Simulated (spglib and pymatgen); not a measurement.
Space group I4/mmm (No. 139); a = 6.785 Å, b = 6.785 Å, c = 5.447 Å, α = 90.00°, β = 90.00°, γ = 90.00°

| atom | site | symmetry | x | y | z |
|---|---|---|---|---|---|
| Tb | 2a | 4/mmm | 0.0000 | 0.0000 | 0.0000 |
| Ti | 4d | -4m2 | 0.0000 | 0.5000 | 0.2500 |
| Ga | 8h | m.2m | 0.3027 | 0.3027 | 0.0000 |

Q: Expand the sites to the full conventional cell.

A: 14 atoms, in fractional coordinates:

| atom | x | y | z |
|---|---|---|---|
| Tb | 0.0000 | 0.0000 | 0.0000 |
| Tb | 0.5000 | 0.5000 | 0.5000 |
| Ti | 0.0000 | 0.5000 | 0.2500 |
| Ti | 0.0000 | 0.5000 | 0.7500 |
| Ti | 0.5000 | 0.0000 | 0.2500 |
| Ti | 0.5000 | 0.0000 | 0.7500 |
| Ga | 0.1973 | 0.1973 | 0.5000 |
| Ga | 0.1973 | 0.8027 | 0.5000 |
| Ga | 0.3027 | 0.3027 | 0.0000 |
| Ga | 0.3027 | 0.6973 | 0.0000 |
| Ga | 0.6973 | 0.3027 | 0.0000 |
| Ga | 0.6973 | 0.6973 | 0.0000 |
| Ga | 0.8027 | 0.1973 | 0.5000 |
| Ga | 0.8027 | 0.8027 | 0.5000 |

Structure: Materials Project mp-1025253, relaxed with DFT. Worked out with spglib and pymatgen to 0.01 Å.
